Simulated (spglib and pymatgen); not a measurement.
Total pair distribution g(r) of the ideal crystal, all pairs weighted alike, broadened by a Gaussian of σ = 0.08 Å:

```json
[
 {"r (Å)": "2.5", "g(r)": "0.00"},
 {"r (Å)": "2.6", "g(r)": "0.17"},
 {"r (Å)": "2.7", "g(r)": "2.69"},
 {"r (Å)": "2.8", "g(r)": "9.01"},
 {"r (Å)": "2.9", "g(r)": "6.33"},
 {"r (Å)": "3.0", "g(r)": "0.93"},
 {"r (Å)": "3.1", "g(r)": "0.03"},
 {"r (Å)": "3.2", "g(r)": "0.00"},
 {"r (Å)": "3.3", "g(r)": "0.00"},
 {"r (Å)": "3.4", "g(r)": "0.00"},
 {"r (Å)": "3.5", "g(r)": "0.00"},
 {"r (Å)": "3.6", "g(r)": "0.00"},
 {"r (Å)": "3.7", "g(r)": "0.00"},
 {"r (Å)": "3.8", "g(r)": "0.10"},
 {"r (Å)": "3.9", "g(r)": "1.06"},
 {"r (Å)": "4.0", "g(r)": "2.39"},
 {"r (Å)": "4.1", "g(r)": "1.12"},
 {"r (Å)": "4.2", "g(r)": "0.11"},
 {"r (Å)": "4.3", "g(r)": "0.00"},
 {"r (Å)": "4.4", "g(r)": "0.00"},
 {"r (Å)": "4.5", "g(r)": "0.00"},
 {"r (Å)": "4.6", "g(r)": "0.01"},
 {"r (Å)": "4.7", "g(r)": "0.26"},
 {"r (Å)": "4.8", "g(r)": "2.81"},
 {"r (Å)": "4.9", "g(r)": "6.36"},
 {"r (Å)": "5.0", "g(r)": "3.02"},
 {"r (Å)": "5.1", "g(r)": "0.30"},
 {"r (Å)": "5.2", "g(r)": "0.01"},
 {"r (Å)": "5.3", "g(r)": "0.00"},
 {"r (Å)": "5.4", "g(r)": "0.01"},
 {"r (Å)": "5.5", "g(r)": "0.31"},
 {"r (Å)": "5.6", "g(r)": "1.77"},
 {"r (Å)": "5.7", "g(r)": "2.12"},
 {"r (Å)": "5.8", "g(r)": "0.53"},
 {"r (Å)": "5.9", "g(r)": "0.03"},
 {"r (Å)": "6.0", "g(r)": "0.00"}
]
```

To which candidate does the pair distribution belong?
A. InPd3, I4/mmm (No. 139), a = b = 4.1323 Å, c = 7.5190 Å, α = β = γ = 90.00°
B. InPd3, I4/mmm (No. 139), a = b = 4.0897 Å, c = 15.3646 Å, α = β = γ = 90.00°
C. InPd3, P4/mmm (No. 123), a = b = 4.0872 Å, c = 3.9673 Å, α = β = γ = 90.00°
D. InPd3, Pm-3m (No. 221), a = b = c = 4.0049 Å, α = β = γ = 90.00°

D, InPd3, Pm-3m (No. 221), a = b = c = 4.0049 Å, α = β = γ = 90.00°

Other candidates: InPd3, DFT-relaxed, Materials Project mp-1007664; InPd3, DFT-relaxed, Materials Project mp-510436; InPd3, DFT-relaxed, Materials Project mp-1078721.

Structure: Materials Project mp-31337, relaxed with DFT. By spglib and pymatgen, symprec 0.01 Å.
